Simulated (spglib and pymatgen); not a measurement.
Simulated powder pattern, Fe Kα, λ = 1.93735 Å (kinematic, ideal powder, no thermal factors, no anomalous dispersion; the 14 strongest lines at most, above 1 %, up to 2θ = 90°):

```csv
2θ (°),I/Imax (%)
34.63,22
40.33,51
41.59,78
43.63,94
45.17,94
46.80,70
49.87,45
51.01,100
54.12,35
55.48,56
56.52,64
80.73,26
84.56,25
84.58,48
```

Problem. Pick the candidate that matches the pattern.
A) LaSiPt3, P4mm (No. 99), a = b = 4.1427 Å, c = 5.4541 Å, α = β = γ = 90.00°
B) SmSiPt3, P4mm (No. 99), a = b = 4.0651 Å, c = 5.4611 Å, α = β = γ = 90.00°
C) GdSiPt2, Pnma (No. 62), a = 7.3774 Å, b = 6.9122 Å, c = 5.5724 Å, α = β = γ = 90.00°
D) CeSiPt3, P4mm (No. 99), a = b = 4.0768 Å, c = 5.4926 Å, α = β = γ = 90.00°

Solution. C, GdSiPt2, Pnma (No. 62), a = 7.3774 Å, b = 6.9122 Å, c = 5.5724 Å, α = β = γ = 90.00°

Other candidates: LaSiPt3, DFT-relaxed, Materials Project mp-1206882; CeSiPt3, DFT-relaxed, Materials Project mp-1207119; SmSiPt3, DFT-relaxed, Materials Project mp-1207210.

Structure: Materials Project mp-1189670, relaxed with DFT. Worked out with spglib and pymatgen to 0.01 Å.
